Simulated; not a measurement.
# 1T-TiSTe monolayer in a perpendicular field, part 2 of 2

Wanted: the out-of-plane response of the 1T-TiSTe monolayer. A positive field points along +c.

Plane-wave DFT, PBE-D3(BJ), built-in PAW.

So far. Step 2 (Relaxing the slab): The lattice constant a goes from 3.580 to 3.534 Å.

## 3. Single point, field 0

A sawtooth potential applies the field, turning back in the middle of the vacuum. With the dipole correction the typed value is the field outside the slab. The induced dipole is small, so the SCF threshold is tight.

The cell differs from the one that the last finished run ended in (c 37.772 → 21.152 Å).

input.yaml

```yaml
crystal:
  lattice:
    - [3.5342152323, 0.0, 0.0]
    - [-1.7671076161, 3.0607201736, 0.0]
    - [0.0, 0.0, 21.1516098716]
  atoms:
    - { symbol: Te, position: [0.6666666667, 0.3333333333, 0.4254995272] }
    - { symbol: Ti, position: [0.0, 0.0, 0.5157222111] }
    - { symbol: S, position: [0.3333333333, 0.6666666667, 0.5745004728] }
kpoints:
  mp_grid: { grid: [18, 18, 1] }
  band_path:
    path: [[0, 0, 0], [0.5, 0, 0], [0.33333333, 0.33333333, 0], [0, 0, 0]]
    npoints: 16
hamiltonian:
  xc: pbe
  dispersion: d3bj
scf:
  occupations: { method: fermi_dirac, width: 0.02585 }
  convergence: { dr2_threshold: 1.0e-10 }
efield:
  axis: 3
  dipole_correction: true
  ramp_position: 0.97
  ramp_width: 0.06
  amplitude: 0
output:
  dos: { projected: true, e_range: [-6, 5] }
  write_potential: true
  write_density: true
  volumetric_format: npy
  elf: true
```

On the command line:

```sh
> dft run input.yaml --threads 2 --pin off --max-ram 3072MiB --backend cpu --events-out ev --progress --plain --runs-dir out
```

Numbers of over 12 decimals in the logs are rounded to 6 here.

Log:

```text
[...]
Crystal: 3 atoms, lattice volume = 228.802 Å³
Basis set: ecut = 420 eV, 4457 PW (Γ)
Bands: 21, of which v1, the nominal top of the filled ones, is band 17 counted from 1 (16 counted from 0)
Symmetry: 6 space group operations
[...]
k-points: 37 of 324 (time reversal used)
[...]
SCF iter   1: F=—  HF=-10385.728571 eV  |F-HF|=—  |Δ(HF+E_count)|=         —  Δρ=2.94e-3  dr2=2.09e-1  ethr=1.77e-3  p=-0.067 e·Å  D=-5.31e-2 V/Å  ΔV_dip=1.12 eV  dr2_dipole=5.54e-2  V_vac-E_F(+/−)=5.34/4.22 eV  ⟨swp⟩=9.4  Hψ=4519  notcnv=0
efield: sawtooth ramp at fractional position 0.9700 (set: `efield.ramp_position`, or a place that a band, a saddle search or an elastic batch's reference lends), width 0.0600; the density the first Hamiltonian is built on has a dipole p = -0.067 e·Å; the dipole correction subtracts the counter field D = -5.31e-2 V/Å, which shifts the + side's vacuum level by +1.12 eV against the − side's; the planar-averaged density in the ramp window peaks in size at 1.2e-5 e/Å³
[...]
SCF iter   2: F=—  HF=-10385.788793 eV  |F-HF|=—  |Δ(HF+E_count)|=   6.02e-2  Δρ=7.59e-3  dr2=9.36e-1  ethr=6.14e-4  p=0.016 e·Å  D=1.29e-2 V/Å  ΔV_dip=-0.27 eV  dr2_dipole=1.77e-1  V_vac-E_F(+/−)=5.04/5.31 eV  ⟨swp⟩=3.2  Hψ=1460  notcnv=0  recentre
[...]
SCF iter  10: F=-10385.709603 eV  HF=-10385.709603 eV  |F-HF|=1.38e-10  |Δ(HF+E_count)|=   3.56e-9  Δρ=1.98e-7  dr2=7.94e-11  ethr=1.00e-12  p=-0.030 e·Å  D=-2.38e-2 V/Å  ΔV_dip=0.50 eV  dr2_dipole=5.73e-12  V_vac-E_F(+/−)=5.08/4.57 eV  ⟨swp⟩=3.0  Hψ=2780  notcnv=0
SCF 1 converged in 10 iterations: F = -10385.709603 eV  dr2 = 7.94e-11
[...]
NSCF: frozen V_eff on 49 k-points
efield: sawtooth ramp at fractional position 0.9700 (kept from the solve that this one continues, or follows in the run), width 0.0600; the density the first Hamiltonian is built on has a dipole p = -0.030 e·Å; the dipole correction subtracts the counter field D = -2.38e-2 V/Å, which shifts the + side's vacuum level by +0.50 eV against the − side's; the planar-averaged density in the ramp window peaks in size at 2.5e-6 e/Å³
[...]
SCF converged after 10 iterations
Free energy (F): -10385.709603 eV
[...]
Internal energy: -10385.706938 eV  (E = F + TS)
E sigma→0 (E₀):  -10385.708270 eV
Entropy (-TS):   -0.002666 eV (-0.889 meV/atom)
Fermi energy:    -0.491518 eV
Dipole field:    D = -0.023824 V/Å  (p = -0.030123 e·Å, saw-weighted, corrected)
Work function:   Φ+ = 5.0774 eV   Φ− = 4.5735 eV
Levels:          The Fermi level and band energies are counted from a zero that moves with the ramp; work functions are not
[...]
--- Band table (eV; the first three rows and the last of 37) ---
  k-point 0: bands = [... 13 lower, -3.5421, -2.7451, -0.2550, -0.2550, 0.4978, 0.5397, 0.5397, 3.0007]
  k-point 1: bands = [... 13 lower, -3.5365, -2.6434, -0.4241, -0.3579, 0.2115, 0.6236, 0.7782, 2.7686]
  k-point 2: bands = [... 13 lower, -3.5223, -2.4604, -0.9808, -0.5715, 0.0373, 0.7750, 0.9032, 2.3323]
  k-point 36: bands = [... 13 lower, -4.7806, -3.7580, -3.1677, -2.8553, 0.4061, 0.4837, 0.5464, 1.8410]
```

Run time: 8.9 s. Hardware: 2 threads of Intel Xeon Platinum 8559C (Emerald Rapids), shared host; peak memory 0.61 GiB; 17 s of CPU time.

This step gave:

```
energy at zero smearing        : -10385.7083 eV
work function, upper face      : 5.077 eV
work function, lower face      : 4.574 eV
dipole along the normal        : -0.03012 e·Å
step between the vacuum levels : 0.5039 eV
```

Running mean over a fixed 2.8 Å (it still follows the layers) of the planar mean; the ramp of the sawtooth is left out. Table of electron's electrostatic potential energy less the Fermi level by z:

| z (Å) | electron's electrostatic potential energy less the Fermi level (eV) |
| --- | --- |
| 3.0 | 4.57 |
| 3.5 | 4.57 |
| 4.0 | 4.57 |
| 4.5 | 4.57 |
| 5.0 | 4.57 |
| 5.5 | 4.55 |
| 6.0 | 4.48 |
| 6.5 | 4.19 |
| 7.0 | 3.15 |
| 7.5 | 1.96 |
| 8.0 | 0.994 |
| 8.5 | -0.517 |
| 9.0 | -1.93 |
| 9.5 | -3.61 |
| 10.0 | -4.68 |
| 10.5 | -6.00 |
| 11.0 | -6.75 |
| 11.5 | -6.52 |
| 12.0 | -5.00 |
| 12.5 | -2.61 |
| 13.0 | -0.222 |
| 13.5 | 2.07 |
| 14.0 | 3.96 |
| 14.5 | 4.84 |
| 15.0 | 5.03 |
| 15.5 | 5.07 |
| 16.0 | 5.08 |
| 16.5 | 5.08 |
| 17.0 | 5.08 |
| 17.5 | 5.08 |
| 18.0 | 5.08 |

The density of states has structure finer than the step of the table below, so its rows give means over 0.2 eV, whole bins alone (the curve runs from -6 to 1.99 eV). Peaks (eV: height): -4.46: 9.95, -3.19: 8.44, -3.08: 11.1, -2.25: 7.44, 0.34: 6.52, 1.20: 15.7, 1.36: 10.5.

The density of states by energy, zero at the Fermi level; means over each step:

| energy (eV) | density of states (states/eV a cell) |
| --- | --- |
| -5.8 | 0 |
| -5.6 | 0.0825 |
| -5.4 | 0.893 |
| -5.2 | 1.01 |
| -5.0 | 1.25 |
| -4.8 | 2.30 |
| -4.6 | 3.50 |
| -4.4 | 4.96 |
| -4.2 | 1.12 |
| -4.0 | 3.61 |
| -3.8 | 0.917 |
| -3.6 | 1.17 |
| -3.4 | 4.06 |
| -3.2 | 6.58 |
| -3.0 | 4.79 |
| -2.8 | 0.415 |
| -2.6 | 1.35 |
| -2.4 | 1.35 |
| -2.2 | 4.23 |
| -2.0 | 3.23 |
| -1.8 | 2.87 |
| -1.6 | 2.21 |
| -1.4 | 1.06 |
| -1.2 | 1.07 |
| -1.0 | 1.45 |
| -0.8 | 1.37 |
| -0.6 | 0.844 |
| -0.4 | 0.634 |
| -0.2 | 0.501 |
| 0.0 | 1.47 |
| 0.2 | 2.54 |
| 0.4 | 4.17 |
| 0.6 | 1.85 |
| 0.8 | 0.451 |
| 1.0 | 3.34 |
| 1.2 | 8.07 |
| 1.4 | 7.00 |
| 1.6 | 0.923 |
| 1.8 | 0 |

Projected DOS per atom over height of the atomic layer and energy from the Fermi level. Layers: Te Ti S from below.

Ten even steps from '0' (0.00 states/eV) to '9' (4.45 states/eV), each cell a mean:
```
000
180
290
010
060
020
000
110
100
100
301
411
100
023
236
001
112
313
113
001
000
000
```
Columns: height of the atomic layer (Å) from 9 to 12.2 (not evenly spaced); rows upwards: energy from the Fermi level (eV) from -5.96 to 1.96.

The electronic bands at the labelled points (eV, zero at the Fermi level):

| point | band 14 | band 15 | band 16 | band 17 | band 18 | band 19 | band 20 | band 21 |
| --- | --- | --- | --- | --- | --- | --- | --- | --- |
| Γ | -3.05 | -2.25 | 0.24 | 0.24 | 0.99 | 1.03 | 1.03 | 3.49 |
| halfway | -3.01 | -2.66 | -1.68 | -0.57 | 0.21 | 1.19 | 1.38 | 2.56 |
| M | -3.10 | -3.08 | -2.26 | -0.83 | -0.05 | 1.20 | 1.42 | 2.90 |
| halfway | -3.43 | -3.05 | -2.30 | -2.14 | 0.46 | 1.20 | 1.29 | 2.37 |
| K | -4.29 | -3.27 | -2.68 | -2.36 | 0.90 | 0.98 | 1.04 | 2.33 |
| halfway | -3.24 | -2.84 | -1.68 | -1.36 | 0.40 | 0.98 | 1.56 | 2.39 |
| Γ | -3.05 | -2.25 | 0.24 | 0.24 | 0.99 | 1.03 | 1.03 | 3.49 |

The electronic bands as a text plot (rows in eV, shown from -5.5 to 2.3 only):

```
    2.1 |                                    **
    1.8 |
    1.5 |   *********    *********             ****************
    1.2 |****** ************************************   **********
    0.8 |***                          *******       ***        **
    0.5 |   *****                 ****       ****  ************
    0.2 |***     *******       ***               **          ****
   -0.1 |   ****        *******                             ***
   -0.5 |       ****                                     ****
   -0.8 |    **     ***********                        ** **
   -1.1 |      *               *                      *
   -1.5 |       *               **                 *** ***
   -1.8 |    *********                          *******  ***
   -2.1 |****    **   ***************        ******    **   *****
   -2.4 |                          **********  *      *
   -2.8 |          *                  *********     **
   -3.1 |*******************************  ****** ****************
   -3.4 |   ***      *****        ***   **     *****        *
   -3.7 |      **                    **     ***    *     ***
   -4.1 |        *******               ** **    *** *****
   -4.4 |       *****   ****      **************   *******
   -4.7 |  *****     ***    ******    *************       *****
   -5.1 |**             **          **                         **
   -5.4 |                 **********
         Γ                   M           K                      Γ
```

Electrostatic potential energy in the ca plane at fractional y = 0.000, with atoms of Ti within 0.2 Å of it. With pseudopotentials it is smooth inside the atoms' cores, unlike the true potential.

Ten even steps from '0' (-27 eV) to '9' (4 eV), each cell a mean:
```
99999999999999999999986000016899999999999999
99999999999999999998887410157899999999999999
99999999999999999887778766678899999999999999
99999999999999999875468888887789999999999999
99999999999999999864457888887789999999999999
99999999999999999876678877788899999999999999
99999999999999999988887632468899999999999999
99999999999999999999886200037899999999999999
99999999999999999999985000016899999999999999
```
Columns run along c (16.0 Å, from fractional 0.09 to 0.85 of the cell; values clipped at the 3rd and 97th percentile), rows up along a (3.5 Å). Atoms in or near the plane, at fractional coordinates: Ti at (0.52, 0.00).

Valence density in the ca plane at fractional y = 0.000, with atoms of Ti within 0.2 Å of it. It is the smooth field of the valence electrons, not physical close to the nuclei.

Ten steps, logarithmic in the rise over the least value, from '0' (0.00 × 1e0 e/Å³) to '9' (9.27 × 1e0 e/Å³), each cell a mean:
```
00000000000000112247997311000000000000000000
00000000000001122235664321100000000000000000
00000000000012233322223322100000000000000000
00000000000012333322223333210000000000000000
00000000000012343322223333210000000000000000
00000000000012333322223332110000000000000000
00000000000011222223443222100000000000000000
00000000000001112236886311000000000000000000
00000000000000111248998411000000000000000000
```
Columns run along c (16.0 Å, from fractional 0.17 to 0.92 of the cell), rows up along a (3.5 Å). Atoms in or near the plane, at fractional coordinates: Ti at (0.52, 0.00).

ELF in the ca plane at fractional y = 0.000, with atoms of Ti within 0.2 Å of it. It is the smooth field of the valence electrons, not physical close to the nuclei.

Values, 5 rows by 16 columns, each cell a mean:
```
0.00 0.00 0.00 0.01 0.09 0.27 0.25 0.48 0.27 0.14 0.02 0.00 0.00 0.00 0.00 0.00
0.00 0.00 0.01 0.10 0.46 0.56 0.51 0.18 0.53 0.57 0.15 0.01 0.00 0.00 0.00 0.00
0.00 0.00 0.01 0.18 0.64 0.55 0.56 0.31 0.73 0.72 0.26 0.01 0.00 0.00 0.00 0.00
0.00 0.00 0.00 0.06 0.34 0.52 0.44 0.23 0.40 0.45 0.10 0.00 0.00 0.00 0.00 0.00
0.00 0.00 0.00 0.01 0.05 0.19 0.20 0.42 0.28 0.08 0.01 0.00 0.00 0.00 0.00 0.00
```
Columns run along c (16.0 Å, from fractional 0.17 to 0.92 of the cell), rows up along a (3.5 Å). Atoms in or near the plane, at fractional coordinates: Ti at (0.52, 0.00).

The work function of the upper face is 5.08 eV.

## 4. Atoms held, field 0.1 V/Å

Edit input.yaml of step 3 so:

```diff
@@ -25,5 +25,4 @@
   ramp_width: 0.06
-  amplitude: 0
+  amplitude: 0.1
 output:
-  dos: { projected: true, e_range: [-6, 5] }
   write_potential: true
@@ -31,2 +30 @@
   volumetric_format: npy
-  elf: true
```

Log:

```text
[...]
Crystal: 3 atoms, lattice volume = 228.802 Å³
Basis set: ecut = 420 eV, 4457 PW (Γ)
Bands: 21, of which v1, the nominal top of the filled ones, is band 17 counted from 1 (16 counted from 0)
Symmetry: 6 space group operations
[...]
k-points: 37 of 324 (time reversal used)
[...]
--- Band table (eV; the first three rows and the last of 37) ---
  k-point 0: bands = [... 13 lower, -3.5532, -2.7673, -0.2695, -0.2695, 0.4914, 0.5238, 0.5238, 2.9848]
  k-point 1: bands = [... 13 lower, -3.5476, -2.6653, -0.4391, -0.3727, 0.1992, 0.6078, 0.7683, 2.7527]
  k-point 2: bands = [... 13 lower, -3.5331, -2.4821, -0.9970, -0.5870, 0.0244, 0.7593, 0.8931, 2.3184]
  k-point 36: bands = [... 13 lower, -4.7983, -3.7717, -3.1732, -2.8801, 0.3919, 0.4668, 0.5292, 1.8259]
[key lines of the parts left out:]
SCF converged after 12 iterations
Free energy (F): -10385.708215 eV
Fermi energy:    -0.503198 eV
Dipole field:    D = 0.001868 V/Å  (p = 0.002361 e·Å, saw-weighted, corrected)
```

Run time: 8.8 s. Hardware: 2 threads; peak memory 0.58 GiB; 17 s of CPU time.

The dipole is 0.00236 e·Å, 0.0325 e·Å from its value without field.

## 5. Single point, field -0.1 V/Å

Edit input.yaml of step 4 so:

```diff
@@ -25,3 +25,3 @@
   ramp_width: 0.06
-  amplitude: 0.1
+  amplitude: -0.1
 output:
```

Log:

```text
[...]
Crystal: 3 atoms, lattice volume = 228.802 Å³
Basis set: ecut = 420 eV, 4457 PW (Γ)
Bands: 21, of which v1, the nominal top of the filled ones, is band 17 counted from 1 (16 counted from 0)
Symmetry: 6 space group operations
[...]
k-points: 37 of 324 (time reversal used)
[...]
--- Band table (eV; the first three rows and the last of 37) ---
  k-point 0: bands = [... 13 lower, -3.5319, -2.7238, -0.2413, -0.2413, 0.5030, 0.5547, 0.5547, 3.0158]
  k-point 1: bands = [... 13 lower, -3.5264, -2.6224, -0.4101, -0.3439, 0.2229, 0.6385, 0.7870, 2.7831]
  k-point 2: bands = [... 13 lower, -3.5123, -2.4396, -0.9654, -0.5570, 0.0493, 0.7898, 0.9120, 2.3448]
  k-point 36: bands = [... 13 lower, -4.7639, -3.7450, -3.1629, -2.8313, 0.4194, 0.4998, 0.5627, 1.8552]
[key lines of the parts left out:]
SCF converged after 12 iterations
Free energy (F): -10385.714239 eV
Fermi energy:    -0.480687 eV
Dipole field:    D = -0.049495 V/Å  (p = -0.062584 e·Å, saw-weighted, corrected)
```

Elapsed: 8.8 s, on 2 threads; peak memory 0.59 GiB; 17 s of CPU time.

The dipole is -0.0626 e·Å, -0.0325 e·Å from its value without field.

## 6. Response, atoms held

This step: plane-wave DFT, PBE-D3(BJ), built-in PAW; response to a field along the normal, atoms held.

The dipoles give the slope, and the difference of two potentials shows where the field is screened.

This step gave:

* equivalent conductor thickness p/(ε₀AE): 5.432 Å
* distance between the outer atoms: 3.152 Å

Dipole of the cell against applied field:

| applied field (V/Å) | dipole of the cell (e·Å) |
| --- | --- |
| -0.1000 | -0.0626 |
| 0.0000 | -0.0301 |
| 0.1000 | 0.00236 |

Local field over the applied field, running mean. From the potentials at -0.1 and 0.1 V/Å; running mean over 2.5 Å. Local field over applied field against z:

z (Å), local field over applied field and a bar:
```
     4.11      0.999 ##############################
     4.55      0.997 ##############################
     4.99      0.992 ##############################
     5.43      0.980 #############################
     5.88      0.952 #############################
     6.32      0.895 ###########################
     6.76      0.795 ########################
     7.20      0.657 ###################
     7.64      0.505 ###############
     8.08      0.351 ##########
     8.52      0.208 ######
     8.96      0.101 ##
     9.40      0.049 #
     9.84      0.033 
    10.28      0.025 
    10.87      0.035 
    11.31      0.060 #
    11.75      0.106 ##
    12.19      0.194 #####
    12.63      0.327 #########
    13.07      0.483 ##############
    13.51      0.640 ###################
    13.95      0.787 #######################
    14.39      0.896 ###########################
    14.84      0.956 #############################
    15.28      0.983 #############################
    15.72      0.994 ##############################
    16.16      0.998 ##############################
    16.60      0.999 ##############################
    17.04      1.000 ##############################
```

Electrons, planar mean, per unit field. The induced electron density by z:

z (Å), induced electron density (e/Å³ per V/Å) and a bar from the least value:
```
     4.11    0.00000 ###############
     4.41    0.00001 ###############
     4.85    0.00003 ################
     5.14    0.00005 ################
     5.58    0.00013 ################
     5.88    0.00023 ################
     6.17    0.00041 #################
     6.61    0.00092 ###################
     6.90    0.00150 ######################
     7.20    0.00230 #########################
     7.64    0.00339 ##############################
     7.93    0.00325 #############################
     8.37    0.00130 #####################
     8.67    0.00085 ###################
     8.96    0.00080 ###################
     9.40    0.00054 ##################
     9.69    0.00033 #################
     9.99   -0.00057 #############
    10.43   -0.00085 ############
    10.72    0.00006 ################
    11.16    0.00042 #################
    11.46    0.00000 ###############
    11.75   -0.00054 #############
    12.19   -0.00065 #############
    12.49   -0.00167 ########
    12.78   -0.00328 #
    13.22   -0.00358 
    13.51   -0.00263 ####
    13.95   -0.00126 ##########
    14.25   -0.00070 ############
    14.54   -0.00038 ##############
    14.98   -0.00014 ###############
    15.28   -0.00007 ###############
    15.57   -0.00003 ###############
    16.01   -0.00001 ###############
    16.30   -0.00001 ###############
    16.75    0.00000 ###############
    17.04    0.00000 ###############
```

By hand: between -0.1 and 0.1 V/Å the dipole changes by 0.06495 e·Å, a slope of 0.3247 e·Å²/V. A perfect conductor of thickness t has p = ε₀AEt, so t = 180.95 × 0.3247 / 10.817 = 5.43 Å (e/ε₀ = 180.95 V·Å, A in Å²).

The induced dipole is that of a conductor 5.43 Å thick.

## 7. Summary of results

```
gap without field                          : none
work function, upper face                  : 5.08 eV
step between the vacuum levels             : 0.504 eV
equivalent conductor thickness, atoms held : 5.43 Å
```

In words: The induced dipole equals that of a perfect conductor 5.43 Å thick, while the outer atoms lie 3.15 Å apart. The two faces differ: the vacuum level above lies 0.50 eV higher than the one below. There is no gap over 0.03 eV, with or without the field. The main runs have no spin polarisation; a magnetic state could lie lower and would change these results. Spin-orbit coupling is left out, which matters for the bands of elements this heavy.

[Logs are printed without paths, hosts, clocks, repeated set-up lines and the standing remarks that a program may print on its own settings, such as how far it seeks lower states.]

[Hosts, paths, dates, database ids (printed as entryN), source tags and the programs' standing remarks are cut or masked in the printed files.]

[Maps of the electrostatic potential energy from the program leave out the sawtooth potential of an applied field or a dipole correction, so their vacuum need not be flat; planar profiles and work functions include it.]

[The density of states shown here was stored with 400 of the rows of the run's finer table, so its peaks can read low, often by over a quarter, or be missed, and its means over a window can be off by a tenth or more.]
